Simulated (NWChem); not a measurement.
A series in which one site is exchanged, each optimised at PBE0/def2-SVP with NWChem, gas phase unless a solvent is named. All stand in one matching conformer (torsions within 35°), which need not be the lowest. For some, no frequency run checked for a minimum. def2 effective core potentials on In; no spin-orbit coupling.

A: [Ga]([Cl])([N]=C=O)[Cl] (CCl₂GaNO; site = Ga)
B: O=C=NB(Cl)Cl (CBCl₂NO; site = B)
C: O=C=[N][In]([Cl])[Cl] (CCl2InNO; site = In)
D: O=C=[N][Al]([Cl])[Cl] (CAlCl2NO; site = Al)

Q: Rank them by dipole (D), PBE0/def2-SVP, lowest first.

A: B (0.16), D (0.60), A (0.87), C (1.04)
